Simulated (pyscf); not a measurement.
One four-centre exchange on the singlet surface with elements of a group swapped. ωB97M-D3(BJ)/def2-TZVP, kcal/mol, from the separated reactants. PySCF, gas phase, ωB97X-D3(BJ)/def2-SVP geometries.

```
step                                       barrier  reaction energy  imaginary mode (i cm⁻¹)
-----------------------------------------  -------  ---------------  -----------------------
H₃Si–CH₂–SiH₃ + HF -> F–SiH₃ + H₃C–SiH₃          …                …                     1015
H₃Ge–CH₂–GeH₃ + HCl → Cl–GeH₃ + H₃C–GeH₃      41.0            -21.1                      597
H₃Si–CH₂–SiH₃ + HCl -> H₃Si–Cl + H₃C–SiH₃     40.5            -22.1                      624
```

### Question
Complete the blanks.

### Answer

- H₃Si–CH₂–SiH₃ + HF -> F–SiH₃ + H₃C–SiH₃, barrier: 35.2
- H₃Si–CH₂–SiH₃ + HF -> F–SiH₃ + H₃C–SiH₃, reaction energy: -31.0

Each row is the saddle that its search found. Elements up to Kr have no core potential and no relativistic terms here.
